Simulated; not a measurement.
A geometry optimisation was started from the structure below. [Al(Me)2(OH2)]+ (intended: bonds 2 Al–C, 1 Al–O, 6 C–H, 2 H–O), positions of C2 and O10 exchanged.

```xyz
12

Al     0.1975    -0.1510     0.1429
C     -1.0718     0.8674    -0.8377
H      2.4486    -0.8326    -0.9014
H      2.4215     0.9026    -0.6520
H      1.5699     0.2011    -2.0328
C     -0.9370    -0.7416     1.6389
H     -1.6215    -1.5495     1.3433
H     -1.5526     0.0690     2.0482
H     -0.3357    -1.1359     2.4654
O      1.8054     0.0518    -0.9706
H     -0.9416     1.2905    -1.6986
H     -1.9827     1.0281    -0.5456
```
Charge +1, spin multiplicity 1.

Level of theory: PBE0/def2-TZVP, restricted.

After 56 energy evaluations the energy has fallen by 893.5 kJ/mol and it is the intended molecule with like atoms exchanged. Against the start: No longer counted as bonds: H4–O10 (1.10 → 3.27 Å). Newly counted as bonds: C2–H4 (3.50 → 1.09 Å). The end point (C2v): minimum.

Final geometry:
```xyz
12

Al    -0.1307     0.0612     0.0580
C     -0.7008     1.3911    -1.1975
H      1.9899    -1.3898    -0.2367
H      0.0498     2.1772    -1.3260
H      1.8851    -0.4272    -1.4877
C     -0.4556    -0.8490     1.7120
H     -0.5838    -1.9260     1.5655
H     -1.3660    -0.4725     2.1851
H      0.3652    -0.7072     2.4221
O      1.4698    -0.6891    -0.6542
H     -0.9009     0.9604    -2.1836
H     -1.6219     1.8708    -0.8570
```

Bonds are judged by distance (1.2 times the sum of covalent radii, 1.32 for bridging hydrogen, 1.5 where pieces are held stiffly; atoms across a flat four-ring of two O, N, S or halogen bridges, and doubly bridged s-block atoms, are not joined).
